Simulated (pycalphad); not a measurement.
Source of the numbers: pycalphad with the COST 507 light-alloy database (1999); pressure 1 atm. The database dates from 1999; later assessments differ in places, in temperatures and in the compounds included. Diffusion is slow at the low end, where real alloys seldom reach equilibrium.

Molar enthalpy of Al-6.45Ti (at.%) in equilibrium (SER reference):

| T (°C) | H (kJ/mol) | phases |
|---|---|---|
| 1577 | 52.28 | liquid |
| 1502 | 49.83 | liquid |
| 1427 | 47.39 | liquid |
| 1352 | 44.95 | liquid |
| 1277 | 42.53 | liquid |
| 1202 | 40.11 | liquid |
| 1127 | 34.84 | liquid + AL3M_D022 |
| 1052 | 31.02 | liquid + AL3M_D022 |
| 977 | 27.85 | liquid + AL3M_D022 |
| 902 | 25.02 | liquid + AL3M_D022 |
| 827 | 22.37 | liquid + AL3M_D022 |
| 752 | 19.84 | liquid + AL3M_D022 |
| 677 | 17.36 | liquid + AL3M_D022 |
| 602 | 7.04 | fcc + AL3M_D022 |
| 527 | 4.61 | fcc + AL3M_D022 |
| 452 | 2.30 | fcc + AL3M_D022 |
| 377 | 0.09 | fcc + AL3M_D022 |
| 302 | -2.05 | fcc + AL3M_D022 |
| 227 | -4.12 | fcc + AL3M_D022 |

Cooling from 1202 °C to 602 °C, across the freezing range, releases 33.1 kJ/mol, or 1170 J/g. The slope is 32 J/(mol K) in the liquid and 32 J/(mol K) just below the solidus, where it includes any heat of precipitation. Liquidus 1200 °C, solidus 665 °C. Changes were sought between steps of 75 K, so a narrower field can be missed.

Database names, with the compositions (at.%) that they take in these runs: AL3M_D022: Al 75 Ti 25.
